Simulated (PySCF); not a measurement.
Gas-phase reaction: 2 GaH3.NH3 + 4 CO = 2 GaNH2 + C4H8 (isobutene) + 4 O

Energies from PySCF, thermal terms from the rigid-rotor harmonic-oscillator model, ideal gas at 1 bar. † marks an energy on the PBE0/def2-TZVP geometry and frequencies; other levels use their own. MP2 and CCSD(T) freeze the core. Open shells (unrestricted): O (multiplicity 3); the rest are closed-shell singlets. Spin-orbit splitting is ignored; it lowers the true energy and changes the entropy of O. B3LYP is the form with VWN-RPA correlation. Ga: all electrons, no relativistic terms. Adducts (GaH3.NH3) have no counterpoise correction, and HF, PBE, BLYP, B3LYP and PBE0 lack dispersion. GaH3.NH3, GaNH2: computed as isolated molecules; such fragments, hydroxides, amides, oligomers or adducts are transient or little studied in the gas. MP2 isn't extrapolated to the basis-set limit. CCSD(T) isn't extrapolated to the basis-set limit.

```json
[
 {"level": "B3LYP/def2-TZVP†", "ΔH°(298 K), kJ": "…"},
 {"level": "CCSD(T)/def2-SVP†", "ΔH°(298 K), kJ": "1569"},
 {"level": "M06-2X/def2-TZVP†", "ΔH°(298 K), kJ": "…"},
 {"level": "MP2/def2-TZVPP†", "ΔH°(298 K), kJ": "1684"},
 {"level": "PBE/def2-SVP", "ΔH°(298 K), kJ": "1623"},
 {"level": "PBE/def2-TZVP†", "ΔH°(298 K), kJ": "1591"},
 {"level": "ωB97X-V/def2-TZVP†", "ΔH°(298 K), kJ": "…"}
]
```

**Question.** Some entries are withheld; supply them.

**Answer.** 
- B3LYP/def2-TZVP†, ΔH°(298 K), kJ: 1519
- M06-2X/def2-TZVP†, ΔH°(298 K), kJ: 1566
- ωB97X-V/def2-TZVP†, ΔH°(298 K), kJ: 1590
